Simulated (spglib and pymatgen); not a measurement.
Given:

```cif
data_Ce3Sn
_chemical_formula_sum 'Ce3 Sn1'
_space_group_name_H-M_alt 'P 1'
_space_group_IT_number 1
_cell_length_a 4.87084
_cell_length_b 4.87084
_cell_length_c 4.87084
_cell_angle_alpha 90.000
_cell_angle_beta 90.000
_cell_angle_gamma 90.000
loop_
_space_group_symop_operation_xyz
  'x, y, z'
loop_
_atom_site_label
_atom_site_type_symbol
_atom_site_fract_x
_atom_site_fract_y
_atom_site_fract_z
_atom_site_occupancy
Ce1 Ce 0.50000 0.50000 0.00000 1
Ce2 Ce 0.00000 0.50000 0.50000 1
Ce3 Ce 0.50000 0.00000 0.50000 1
Sn1 Sn 0.00000 0.00000 0.00000 1
```

### Question
Determine the space group and list the independent atoms.

### Answer
Cubic, point group m-3m, Pearson symbol cP4, Cu3Au type structure; the primitive cell holds 4 atoms. Sites, in one of the equivalent choices of origin:

Space group Pm-3m (No. 221); a = 4.8708 Å, b = 4.8708 Å, c = 4.8708 Å, α = 90.00°, β = 90.00°, γ = 90.00°

```
atom  site  symmetry       x       y       z
----  ----  --------  ------  ------  ------
Ce      3c    4/mm.m  0.0000  0.5000  0.5000
Sn      1a      m-3m  0.0000  0.0000  0.0000
```

Coordinates from mp-20735 of the Materials Project (computed, not measured). (spglib and pymatgen; tolerance 0.01 Å.)
